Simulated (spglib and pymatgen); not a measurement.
# Ti4CoBi2 in I4/mcm

Space group I4/mcm (No. 140); a = b = 10.5605 Å, c = 4.8533 Å, α = β = γ = 90.00°

```json
[
 {"atom": "Ti", "site": "16k", "symmetry": "m..", "x": "0.0798", "y": "0.1930", "z": "0.0000"},
 {"atom": "Co", "site": "4a", "symmetry": "422", "x": "0.0000", "y": "0.0000", "z": "0.2500"},
 {"atom": "Bi", "site": "8h", "symmetry": "m.2m", "x": "0.3592", "y": "0.1408", "z": "0.0000"}
]
```

The cell is strained by +2 % along [001]; perpendicular directions and fractional coordinates are kept.

### Question
Give the symmetry of the changed crystal and its independent sites.

### Answer
Tetragonal, point group 4/mmm (order 16, from 16), Pearson symbol tI28. Geometry alone; nothing is said of energy. Sites in one of the equivalent settings:

Space group I4/mcm (No. 140); a = 10.560 Å, b = 10.560 Å, c = 4.950 Å, α = 90.00°, β = 90.00°, γ = 90.00°

```json
[
 {"atom": "Ti", "site": "16k", "symmetry": "m..", "x": "0.0798", "y": "0.1930", "z": "0.0000"},
 {"atom": "Co", "site": "4a", "symmetry": "422", "x": "0.0000", "y": "0.0000", "z": "0.2500"},
 {"atom": "Bi", "site": "8h", "symmetry": "m.2m", "x": "0.3592", "y": "0.1408", "z": "0.0000"}
]
```

The structure is the DFT-relaxed one (GGA, GGA+U or r2SCAN) of Materials Project entry mp-567883. By spglib and pymatgen, symprec 0.01 Å.
